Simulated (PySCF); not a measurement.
Gas-phase reaction: 2 H₃SiSiCl₃ ⇌ Si₂H₆ + 2 SiCl₂ + Cl₂

Energies from PySCF, thermal terms from the rigid-rotor harmonic-oscillator model, ideal gas at 1 bar. † marks an energy on the PBE0/def2-TZVP geometry and frequencies; other levels use their own. CCSD(T) freezes the core. 6-31G* has spherical d functions here. All species are closed-shell singlets. B3LYP is the form with VWN-RPA correlation. H₃SiSiCl₃: computed as isolated molecules; such fragments, hydroxides, amides, oligomers or adducts are transient or little studied in the gas. CCSD(T) isn't extrapolated to the basis-set limit. The harmonic model lacks anharmonicity and excited electronic states, which grow with temperature; levels with a mode under 35 cm⁻¹ are left out. Internal rotation in H₃SiSiCl₃, Si₂H₆ is treated as a harmonic vibration of one conformer, which makes the entropy rough.

| level | ΔE electronic, kJ | ΔH°(298 K), kJ | ΔS°(298 K), J/K | ΔG°(800 K), kJ |
|---|---|---|---|---|
| B3LYP/6-31G* | 590 | 576 | 313 | 333 |
| BLYP/def2-TZVP† | 535 | 522 | 307 | 282 |
| CCSD(T)/def2-SVP† | 634 | 621 | 307 | 382 |
| HF/def2-TZVP† | 645 | 632 | 307 | 393 |
| M06-2X/def2-TZVP† | 642 | 629 | 307 | 390 |
| PBE/def2-SVP | 618 | 605 | 308 | 365 |
| PBE/def2-TZVP† | 605 | 592 | 307 | 353 |
| r2SCAN/def2-TZVP† | 681 | 668 | 307 | 429 |
| ωB97X-V/def2-TZVP† | 681 | 668 | 307 | 429 |
ΔH° is lowest at BLYP/def2-TZVP† and highest at r2SCAN/def2-TZVP†. No reference value is set beside these.
